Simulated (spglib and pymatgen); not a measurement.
## HoCoC2 in Amm2

Space group Amm2 (No. 38); a = 3.5279 Å, b = 4.4655 Å, c = 5.9512 Å, α = β = γ = 90.00°

```tsv
atom	site	symmetry	x	y	z
Ho	2a	mm2	0.0000	0.0000	0.9987
Co	2b	mm2	0.5000	0.5000	0.1146
C	4e	m..	0.5000	0.1541	0.3058
```

In the conventional cell, repeated periodically, the C atom at (0.5000, 0.1541, 0.3058) of the first cell is replaced by Sc; no atom relaxes.

Problem. Give the symmetry of the changed crystal and its independent sites.

Solution. Monoclinic, point group m (order 2, from 4), Pearson symbol mP8. Geometry alone; nothing is said of energy. Sites in one of the equivalent settings:

Space group Pm (No. 6); a = 4.466 Å, b = 3.528 Å, c = 5.951 Å, α = β = γ = 90.00°

```csv
atom,site,symmetry,x,y,z
Ho,1a,m,0.5000,0.0000,0.4987
Co,1b,m,0.5000,0.5000,0.1146
C,1b,m,0.3459,0.5000,0.8058
C,1b,m,0.6541,0.5000,0.8058
Ho,1a,m,0.0000,0.0000,0.9987
Co,1b,m,0.0000,0.5000,0.6146
C,1b,m,0.8459,0.5000,0.3058
Sc,1b,m,0.1541,0.5000,0.3058
```

Coordinates from mp-9241 of the Materials Project (computed, not measured). Worked out with spglib and pymatgen to 0.01 Å.
